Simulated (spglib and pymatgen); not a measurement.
Nb₃Sb: cubic, a = 5.3025 Å, b = 5.3025 Å, c = 5.3025 Å, α = 90.00°, β = 90.00°, γ = 90.00°.

### Question
Give the spacings of the planes (132) and (-1 3 1) and the angle between them.

### Answer
d(132) = 1.417 Å, d(-1 3 1) = 1.599 Å, angle between normals 36.3°; both lie in the zone [-1 -1 2].

### Question
Give the spacings of the planes (010) and (301) and the angle between them.

### Answer
d(010) = 5.302 Å, d(301) = 1.677 Å, angle between normals 90.0°; both lie in the zone [1 0 -3].

### Question
Give the spacings of the planes (301) and (-1 -2 3) and the angle between them.

### Answer
d(301) = 1.677 Å, d(-1 -2 3) = 1.417 Å, angle between normals 90.0°; both lie in the zone [1 -5 -3].

The structure is the DFT-relaxed one (GGA, GGA+U or r2SCAN) of Materials Project entry mp-2053. (spglib and pymatgen; tolerance 0.01 Å.)
